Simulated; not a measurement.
# InAg (Pm-3m): a soft mode frozen in, part 2 of 3

Which phase does InAg (Pm-3m) fall into along its unstable mode, and how much energy does it gain?

DFT PBEsol, scalar-relativistic, plane waves, PAW; PAW set soft_1.

So far, highest frequency on the path or at a solved wavevector (cm⁻¹): step 2 (the dispersion) 137. Also lowest frequency on the path (cm⁻¹): step 2 -47.1.

**5. Energy along the mode, all amplitudes (two of the runs are shown above)**

An imaginary frequency means negative curvature, so the energy should fall and then rise again as anharmonic terms take over.

This step gave:

| Item | Value |
| --- | --- |
| depth at the lowest point sampled | 18.51 meV/atom |
| largest atomic shift at that point | 0.32 Å |

Energy from the parent against largest atomic shift:

```tsv
largest atomic shift (Å)	energy from the parent (meV/atom)
0.000	0
0.040	-0.49
0.080	-1.93
0.140	-5.52
0.220	-11.8
0.320	-18.5
0.450	-15.0
0.600	21.5
```

Displacement at unit largest shift by atom:

```tsv
atom	x (Å)	y (Å)	z (Å)	size
In1	0.000	0.500	0.500	0.707
In2	0.000	-0.500	-0.500	0.707
Ag3	0.000	0.707	0.707	1.000
Ag4	0.000	-0.707	-0.707	1.000
```

The lowest of the steps tried is at 0.32 Å, 18.5 meV/atom below the parent; the bottom of the well need not coincide with a step.

**6. Relaxing from the distorted cell**

Starting from the lowest point found, all atoms and the cell are let go, so that strain and other modes of the same symmetry can join in.

input.yaml reads:

```yaml
crystal:
  lattice:
    - [-3.4242816456, 0.0, 0.0]
    - [0.0, -3.4242816456, -3.4242816456]
    - [0.0, -3.4242816456, 3.4242816456]
  atoms:
    - { symbol: In, position: [0.5, -0.0467415958, 0.5] }
    - { symbol: In, position: [0.5, 0.5467415958, 0.0] }
    - { symbol: Ag, position: [1.0, 0.4339206895, 0.5] }
    - { symbol: Ag, position: [1.0, 0.0660793105, 0.0] }
kpoints:
  mp_grid: { grid: [12, 10, 10] }
hamiltonian:
  xc: pbesol
  pseudopotentials: { kind: paw, paw: { folder: soft_1 }, xc_functional: pbe }
scf:
  occupations: { method: methfessel_paxton, width: 0.2 }
output:
  forces: true
  stress: true
  eigenvalues: true
relax:
  adjacent_minimum: "off"
  f_tol: 0.002
  max_steps: 120
  cell: { stress_tol: 0.03 }
```

Launch:

```sh
$ dft run input.yaml --threads 4 --pin off --max-ram 10240MiB --backend cpu --events-out ev --progress --plain --runs-dir out
```

Numbers of over 12 decimals in the logs are rounded to 6 here.

The log of the run:

```text
[...]
Crystal: 4 atoms, lattice volume = 80.304 Å³
Basis set: ecut = 420 eV, 1535 PW (Γ), exchange–correlation on 48×72×72 points (8 copies of the dense FFT grid, shifted against one another)
Bands: 39, of which v1, the nominal top of the filled ones, is band 32 counted from 1 (31 counted from 0)
Symmetry: 8 space group operations
[...]
k-points: 252 of 1200
[...]
SCF iter   1: F=—  HF=-26097.059887 eV  |F-HF|=—  |Δ(HF+E_count)|=         —  Δρ=8.15e-2  dr2=6.74e0  ethr=3.10e-3  ⟨swp⟩=6.1  Hψ=35317  notcnv=0
[...]
SCF iter   8: F=-26095.490879 eV  HF=-26095.490880 eV  |F-HF|=4.90e-8  |Δ(HF+E_count)|=   2.09e-7  S|Δr|=    0.00e0  Δρ=9.32e-6  dr2=9.65e-8  ethr=1.56e-10  ⟨swp⟩=8.6  Hψ=49291  notcnv=0
SCF 1 converged in 8 iterations: F = -26095.490879 eV  dr2 = 9.65e-8
[...]
relax step   1: F+E_penalty+E_count = -26095.49087950 eV  Δ(F+E_penalty+E_count) = +0.000e0 eV  max|allowed force component| = 5.470e-2 eV/Å  Δτ_max = 0.0000 Å  P = -0.089 GPa  Ω = 80.304 Å³  (8 SCF iters, dr2 threshold 1.00e-7 eV, accepted)
Crystal: 4 atoms, lattice volume = 80.008 Å³
Basis set: ecut = 420 eV, 1567 PW (Γ), exchange–correlation on 48×72×72 points (8 copies of the dense FFT grid, shifted against one another)
[...]
SCF iter   6: F=-26095.529575 eV  HF=-26095.529575 eV  |F-HF|=1.59e-7  |Δ(HF+E_count)|=   8.04e-7  S|Δr|=    0.00e0  Δρ=1.67e-5  dr2=3.01e-7  ethr=6.25e-10  ⟨swp⟩=3.8  Hψ=41234  notcnv=0
the search or the solves at the SCF's close seem to have found levels that the self-consistency loop had missed (the run counts 3). By its estimate they hold under 1e-12 electrons; where the run keeps them, the occupations were computed again with them
SCF 2 converged in 6 iterations: F = -26095.529575 eV  dr2 = 3.01e-7
relax step   2: F+E_penalty+E_count = -26095.52957472 eV  Δ(F+E_penalty+E_count) = -3.870e-2 eV  max|allowed force component| = 3.924e-2 eV/Å  Δτ_max = 0.0460 Å  P = -0.147 GPa  Ω = 80.008 Å³  energy of the carried Pulay correction = +7.972e-5 eV  (6 SCF iters, dr2 threshold 4.00e-7 eV, accepted)
Crystal: 4 atoms, lattice volume = 78.796 Å³
Basis set: ecut = 420 eV, 1523 PW (Γ), exchange–correlation on 48×72×72 points (8 copies of the dense FFT grid, shifted against one another)
[...]
SCF iter   6: F=-26095.577957 eV  HF=-26095.577957 eV  |F-HF|=1.22e-7  |Δ(HF+E_count)|=   6.13e-7  S|Δr|=    0.00e0  Δρ=1.42e-5  dr2=1.86e-7  ethr=6.25e-10  ⟨swp⟩=6.8  Hψ=42859  notcnv=0
SCF 3 converged in 6 iterations: F = -26095.577957 eV  dr2 = 1.86e-7
relax step   3: F+E_penalty+E_count = -26095.57795653 eV  Δ(F+E_penalty+E_count) = -4.838e-2 eV  max|allowed force component| = 1.597e-1 eV/Å  Δτ_max = 0.0701 Å  P = +0.729 GPa  Ω = 78.796 Å³  energy of the carried Pulay correction = +4.092e-4 eV  (6 SCF iters, dr2 threshold 4.00e-7 eV, accepted)
[... from here on, the SCF cycles and remarks between the steps are left out ...]
relax step   4: F+E_penalty+E_count = -26095.51738099 eV  Δ(F+E_penalty+E_count) = +6.058e-2 eV  max|allowed force component| = 2.469e-1 eV/Å  Δτ_max = 0.1123 Å  P = -0.908 GPa  Ω = 79.654 Å³  energy of the carried Pulay correction = +1.755e-4 eV  (7 SCF iters, dr2 threshold 4.00e-7 eV, rejected (line search))
relax step   5: F+E_penalty+E_count = -26095.59347949 eV  Δ(F+E_penalty+E_count) = -1.552e-2 eV  max|allowed force component| = 9.856e-3 eV/Å  Δτ_max = 0.0343 Å  P = -0.172 GPa  Ω = 79.167 Å³  energy of the carried Pulay correction = +3.077e-4 eV  (11 SCF iters, accepted)
relax step   6: F+E_penalty+E_count = -26095.59258265 eV  Δ(F+E_penalty+E_count) = +8.968e-4 eV  max|allowed force component| = 2.264e-2 eV/Å  Δτ_max = 0.0146 Å  P = +0.710 GPa  Ω = 78.298 Å³  energy of the carried Pulay correction = +5.459e-4 eV  (5 SCF iters, dr2 threshold 4.00e-7 eV, rejected (line search))
relax step   7: F+E_penalty+E_count = -26095.59499977 eV  Δ(F+E_penalty+E_count) = -1.520e-3 eV  max|allowed force component| = 9.041e-3 eV/Å  Δτ_max = 0.0082 Å  P = -0.037 GPa  Ω = 79.026 Å³  energy of the carried Pulay correction = +3.463e-4 eV  (9 SCF iters, accepted)
relax step   8: F+E_penalty+E_count = -26095.59554532 eV  Δ(F+E_penalty+E_count) = -5.455e-4 eV  max|allowed force component| = 3.318e-3 eV/Å  Δτ_max = 0.0081 Å  P = -0.043 GPa  Ω = 79.019 Å³  energy of the carried Pulay correction = +3.481e-4 eV  (6 SCF iters, dr2 threshold 3.23e-8 eV, accepted)
relax step   9: F+E_penalty+E_count = -26095.59636925 eV  Δ(F+E_penalty+E_count) = -8.239e-4 eV  max|allowed force component| = 5.286e-3 eV/Å  Δτ_max = 0.0058 Å  P = +0.093 GPa  Ω = 78.826 Å³  energy of the carried Pulay correction = +4.007e-4 eV  (6 SCF iters, dr2 threshold 4.06e-8 eV, accepted)
relax step  10: F+E_penalty+E_count = -26095.59757782 eV  Δ(F+E_penalty+E_count) = -1.209e-3 eV  max|allowed force component| = 4.405e-3 eV/Å  Δτ_max = 0.0086 Å  P = +0.081 GPa  Ω = 78.802 Å³  energy of the carried Pulay correction = +4.074e-4 eV  (6 SCF iters, dr2 threshold 1.41e-7 eV, accepted)
relax step  11: F+E_penalty+E_count = -26095.59336804 eV  Δ(F+E_penalty+E_count) = +4.210e-3 eV  max|allowed force component| = 1.188e-2 eV/Å  Δτ_max = 0.0198 Å  P = +0.214 GPa  Ω = 78.730 Å³  energy of the carried Pulay correction = +4.271e-4 eV  (6 SCF iters, dr2 threshold 7.93e-8 eV, rejected (line search))
relax step  12: F+E_penalty+E_count = -26095.59707686 eV  Δ(F+E_penalty+E_count) = +5.010e-4 eV  max|allowed force component| = 3.399e-2 eV/Å  Δτ_max = 0.0085 Å  P = -0.281 GPa  Ω = 79.117 Å³  energy of the carried Pulay correction = +3.214e-4 eV  (10 SCF iters, rejected (line search))
relax step  13: F+E_penalty+E_count = -26095.59770512 eV  Δ(F+E_penalty+E_count) = -1.273e-4 eV  max|allowed force component| = 7.808e-3 eV/Å  Δτ_max = 0.0005 Å  P = -0.009 GPa  Ω = 78.881 Å³  energy of the carried Pulay correction = +3.858e-4 eV  (9 SCF iters, accepted)
relax step  14: F+E_penalty+E_count = -26095.59766844 eV  Δ(F+E_penalty+E_count) = +3.668e-5 eV  max|allowed force component| = 1.337e-2 eV/Å  Δτ_max = 0.0059 Å  P = +0.069 GPa  Ω = 78.761 Å³  energy of the carried Pulay correction = +4.186e-4 eV  (7 SCF iters, dr2 threshold 4.18e-9 eV, rejected (line search))
relax step  15: F+E_penalty+E_count = -26095.59778038 eV  Δ(F+E_penalty+E_count) = -7.526e-5 eV  max|allowed force component| = 7.034e-4 eV/Å  Δτ_max = 0.0025 Å  P = +0.003 GPa  Ω = 78.856 Å³  energy of the carried Pulay correction = +3.927e-4 eV  (9 SCF iters, accepted)
[...]
SCF iter   7: F=-26095.597628 eV  HF=-26095.597628 eV  |F-HF|=0.00e0  |Δ(HF+E_count)|=  3.64e-12  S|Δr|=    0.00e0  Δρ=2.41e-8  dr2=7.56e-13  ethr=1.00e-12  ⟨swp⟩=5.0  Hψ=36487  notcnv=0
SCF 16 converged in 7 iterations: F = -26095.597628 eV  dr2 = 7.56e-13
relax step  16: F+E_penalty+E_count = -26095.59762840 eV  Δ(F+E_penalty+E_count) = +1.520e-4 eV  max|allowed force component| = 7.117e-4 eV/Å  Δτ_max = 0.0000 Å  P = -0.012 GPa  Ω = 78.856 Å³  stress off target by 2.07e-2 GPa  SCF on the basis re-selected at this cell (its energy is not comparable with the rows above)  (7 SCF iters)
basis re-selected at this cell: Δ(F+E_penalty+E_count) = +1.520e-4 eV, ΔP = -0.014 GPa vs the last step (what re-selecting the basis moved, of the pressure what is left beyond the Pulay correction that the steps carried, after the strain that the cell walked since its last selection, with what the two solves' SCF thresholds leave and, on support functions, any second-order correction that the steps lacked; it is no m [...]
SCF converged after 7 iterations
[...]
Free energy (F): -26095.597628 eV
[...]
Internal energy: -26095.596868 eV  (E = F + TS)
E sigma→0 (E₀):  -26095.597438 eV
Entropy (-TS):   -0.000761 eV (-0.190 meV/atom)
Fermi energy:    14.780847 eV
[...]
--- Forces (eV/Å), atoms counted from 1 ---
  atom   1  In     0.00000000     0.00071173     0.00071173
  atom   2  In     0.00000000    -0.00071173    -0.00071173
  atom   3  Ag     0.00000000     0.00033568     0.00033568
  atom   4  Ag     0.00000000    -0.00033568    -0.00033568
  max |Σ_I F_I| component: 8.67e-19 eV/Å
--- Stress (GPa, compression-positive) ---
       -0.020693       0.000000      -0.000000
        0.000000      -0.006942      -0.010075
       -0.000000      -0.010075      -0.006942
  P = ⅓ Tr σ = -0.0115 GPa (-0.115 kbar)
--- Band table (eV; the first three rows and the last of 252) ---
  k-point 0: bands = [... 28 lower, 10.4199, 11.6636, 12.1724, 12.8021, 13.8541, 17.8329, 18.1012, 19.3944, ... 3 higher]
  k-point 1: bands = [... 28 lower, 10.4098, 11.1213, 12.1977, 12.9501, 14.4148, 17.4770, 17.5447, 20.1603, ... 3 higher]
  k-point 2: bands = [... 28 lower, 10.3553, 10.3845, 12.2863, 13.0408, 15.5354, 16.6228, 17.0482, 21.0897, ... 3 higher]
  k-point 251: bands = [... 28 lower, 12.2905, 12.2905, 12.6225, 12.6225, 14.0419, 14.0419, 15.6814, 15.6814, ... 3 higher]
--- Relaxed structure (15 steps of the walk, 10 accepted, 1 SCFs on fresh bases) ---
  F+E_penalty+E_count = -26095.59762840 eV   max|allowed force component| = 7.117e-4 eV/Å   (the final SCF, on the basis selected at the relaxed cell)
  cell:  # Å, volume = 78.8558 Å³
    - [-3.089972, 0, 0]
    - [0, -3.586483, -3.586483]
    - [0, -3.557791, 3.557791]
  atoms:
    - { symbol: In, position: [0.500000, -0.071125, 0.5] }
    - { symbol: In, position: [0.500000, 0.571125, 0.0] }
    - { symbol: Ag, position: [1.000000, 0.413979, 0.500000] }
    - { symbol: Ag, position: [1.000000, 0.086021, 0.0] }
```

Wall time 3 min (4 threads of Arm Neoverse V1, shared host); peak memory 0.82 GiB.

Relaxation path:

```tsv
step	energy less that of the first step (eV)	largest force component (eV/Å)	pressure (GPa)	volume (Å³)
1	0.0000	0.0547	-0.09	80.30
2	-0.0387	0.0392	-0.15	80.01
3	-0.0871	0.1597	0.73	78.80
4	-0.0265	0.2469	-0.91	79.65
5	-0.1026	0.0099	-0.17	79.17
6	-0.1017	0.0226	0.71	78.30
7	-0.1041	0.0090	-0.04	79.03
8	-0.1047	0.0033	-0.04	79.02
9	-0.1055	0.0053	0.09	78.83
10	-0.1067	0.0044	0.08	78.80
11	-0.1025	0.0119	0.21	78.73
12	-0.1062	0.0340	-0.28	79.12
13	-0.1068	0.0078	-0.01	78.88
14	-0.1068	0.0134	0.07	78.76
15	-0.1069	0.0007	0.00	78.86
16*	-0.1067	0.0007	-0.01	78.86
```

Relaxation steps marked * repeat the geometry before them on a plane-wave basis chosen anew for their cell, so energy and pressure can jump there. Relaxation steps 4, 6, 11, 12, 14 were tried and not accepted.

Forces are held to the 8 operations that the run works with; a distortion that breaks them can't arise in this run.

```tsv
cell as run	before	after	change
a (Å)	3.424	3.090	-9.8 %
b (Å)	4.843	5.072	+4.7 %
c (Å)	4.843	5.031	+3.9 %
volume (Å³/atom)	20.08	19.71	-1.8 %
```

The atoms that moved most (Å, as changes of fractional coordinates times the final cell):

```tsv
atom	dx	dy	dz	length
In1	0.000	0.087	0.087	0.124
In2	0.000	-0.087	-0.087	0.124
Ag4	0.000	-0.072	-0.072	0.101
Ag3	0.000	0.072	0.072	0.101
```

This step gave:

```yaml
pressure: -0.01153 GPa
volume_per_atom: 19.71 Å³
```

The distorted start has space group Pmma; the relaxation ends in Pmma.

**7. The new phase in its own primitive cell**

The relaxed structure is symmetrised, reduced to its primitive cell and relaxed tightly, as its phonons need.

input.yaml, the sections that differ from step 6:

```yaml
crystal:
  lattice:
    - [5.0314768929, 0.0, 0.0]
    - [0.0, 3.0899723979, 0.0]
    - [0.0, 0.0, 5.0720530168]
  atoms:
    - { symbol: In, position: [0.25, 0.5, 0.6788754088] }
    - { symbol: In, position: [0.75, 0.5, 0.3211245912] }
    - { symbol: Ag, position: [0.25, 0.0, 0.163979416] }
    - { symbol: Ag, position: [0.75, 0.0, 0.836020584] }
kpoints:
  mp_grid: { grid: [8, 14, 8] }
relax:
  adjacent_minimum: "off"
  f_tol: 0.001
  max_steps: 60
  cell: { stress_tol: 0.01 }
# hamiltonian, scf, output: as in step 6
```

The log of the run:

```text
[...]
Crystal: 4 atoms, lattice volume = 78.856 Å³
Basis set: ecut = 420 eV, 1527 PW (Γ), exchange–correlation on 72×48×72 points (8 copies of the dense FFT grid, shifted against one another)
Bands: 39, of which v1, the nominal top of the filled ones, is band 32 counted from 1 (31 counted from 0)
Symmetry: 8 space group operations
[...]
k-points: 200 of 896
[...]
--- Relaxed structure (6 steps of the walk, 6 accepted, 1 SCFs on fresh bases) ---
[...]
cell:  # Å, volume = 78.8806 Å³
    - [5.042498, 0, 0]
    - [0, 3.062607, -3.1048850564192374e-19]
    - [0, -5.096531486148947e-19, 5.107791]
  atoms:
    - { symbol: In, position: [0.25, 0.500000, 0.678531] }
    - { symbol: In, position: [0.750000, 0.500000, 0.321469] }
    - { symbol: Ag, position: [0.25, 0, 0.163897] }
    - { symbol: Ag, position: [0.750000, 0, 0.836103] }
[key lines of the parts left out:]
SCF converged after 6 iterations
Free energy (F): -26095.598000 eV
Fermi energy:    14.820936 eV
P = ⅓ Tr σ = 0.0014 GPa (0.014 kbar)
```

Wall time 53 s (4 threads); peak memory 0.72 GiB.

Relaxation path:

```tsv
step	energy less that of the first step (eV)	largest force component (eV/Å)	pressure (GPa)	volume (Å³)
1	0.0000	0.0104	0.13	78.86
2	-0.0013	0.0169	-0.13	79.07
3	-0.0016	0.0100	0.07	78.81
4	-0.0017	0.0010	-0.01	78.89
5	-0.0017	0.0004	0.00	78.88
6	-0.0017	0.0009	0.00	78.88
7*	-0.0017	0.0009	0.00	78.88
```

Relaxation steps marked * repeat the geometry before them on a plane-wave basis chosen anew for their cell, so energy and pressure can jump there.

Forces are held to the 8 operations that the run works with; a distortion that breaks them can't arise in this run.

```tsv
conventional cell, symmetrised	before	after	change
a (Å)	5.031	5.042	+0.2 %
b (Å)	3.090	3.063	-0.9 %
c (Å)	5.072	5.108	+0.7 %
volume (Å³/atom)	19.71	19.72	+0.0 %
```

The relaxed structure:

```cif
data_structure
_symmetry_space_group_name_H-M 'P 1'
_symmetry_Int_Tables_number 1
_cell_length_a 5.0425
_cell_length_b 3.0626
_cell_length_c 5.1078
_cell_angle_alpha 90.000
_cell_angle_beta 90.000
_cell_angle_gamma 90.000
_cell_volume 78.88
loop_
_atom_site_label
_atom_site_type_symbol
_atom_site_fract_x
_atom_site_fract_y
_atom_site_fract_z
_atom_site_occupancy
In1 In 0.25000 0.50000 0.67853 1
In2 In 0.75000 0.50000 0.32147 1
Ag3 Ag 0.25000 0.00000 0.16390 1
Ag4 Ag 0.75000 0.00000 0.83610 1
```

This step gave:

```
pressure        : 0.001422 GPa
volume per atom : 19.72 Å³
```

The largest force component left is 0.90 meV/Å and the pressure is 0.001 GPa, within the tolerances set. The cell now holds 19.72 Å³/atom.

[end of part 2 of 3]

[Logs are printed without paths, hosts, clocks, repeated set-up lines and the standing remarks that a program may print on its own settings, such as how far it seeks lower states.]

[Hosts, paths, dates, database ids (printed as entryN), source tags and the programs' standing remarks are cut or masked in the printed files.]
